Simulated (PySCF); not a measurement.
Gas-phase reaction: 4 CH4 + C2H2 (acetylene) ⇌ 3 C2H6

Computed with PySCF (xtb for GFN2) and rigid-rotor harmonic-oscillator thermochemistry at 1 bar. 'Table' is the NASA 1993 thermochemical table (part measured, part estimated). † marks an energy on the PBE0/def2-TZVP geometry and frequencies; other levels use their own. 6-31G* has spherical d functions here. All species are closed-shell singlets. B3LYP is the form with VWN-RPA correlation. The harmonic model lacks anharmonicity and excited electronic states, which grow with temperature; levels with a mode under 35 cm⁻¹ are left out. Internal rotation in C2H6 is treated as a harmonic vibration of one conformer, which makes the entropy rough.

| level | ΔH°(298 K), kJ | minus table | ΔG°(1600 K), kJ |
|---|---|---|---|
| table | -181.3 | - | 243.2 |
| B3LYP/6-31G* | -211.0 | -29.7 | 218.1 |
| BLYP/def2-TZVP† | -141.0 | 40.3 | 284.2 |
| GFN2-xTB | -237.3 | -56.0 | 189.6 |
| LDA/def2-TZVP† | -277.2 | -95.9 | 147.9 |
| ωB97X-V/def2-TZVP† | -217.4 | -36.1 | 207.7 |
